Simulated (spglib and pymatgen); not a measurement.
Simulated powder pattern, Fe Kα, λ = 1.93735 Å (kinematic, ideal powder, no thermal factors, no anomalous dispersion; the 14 strongest lines at most, above 1 %, up to 2θ = 90°):

```tsv
2θ (°)	I/Imax (%)
19.09	56
25.13	75
26.00	100
27.75	98
32.46	71
33.22	41
39.20	28
39.99	67
41.09	37
43.54	22
44.08	43
61.88	23
67.47	32
76.24	28
```

Q: Pick the candidate that matches the pattern.
A) Nd3TaO7, Cmcm (No. 63), a = 10.9669 Å, b = 7.5005 Å, c = 7.6752 Å, α = β = γ = 90.00°
B) Ba(AsO3)2, C2/c (No. 15), a = 7.3836 Å, b = 17.8511 Å, c = 5.0003 Å, α = γ = 90.00°, β = 128.56°
C) TaAsO5, Pnma (No. 62), a = 11.6811 Å, b = 5.5199 Å, c = 6.8814 Å, α = β = γ = 90.00°
D) NaTaO3, Cmcm (No. 63), a = 7.7255 Å, b = 7.8077 Å, c = 7.8203 Å, α = β = γ = 90.00°

A: C, TaAsO5, Pnma (No. 62), a = 11.6811 Å, b = 5.5199 Å, c = 6.8814 Å, α = β = γ = 90.00°

Other candidates: NaTaO3, DFT-relaxed, Materials Project mp-4699; Nd3TaO7, DFT-relaxed, Materials Project mp-1192039; Ba(AsO3)2, DFT-relaxed, Materials Project mp-1105233.

Coordinates from mp-1208608 of the Materials Project (computed, not measured). By spglib and pymatgen, symprec 0.01 Å.
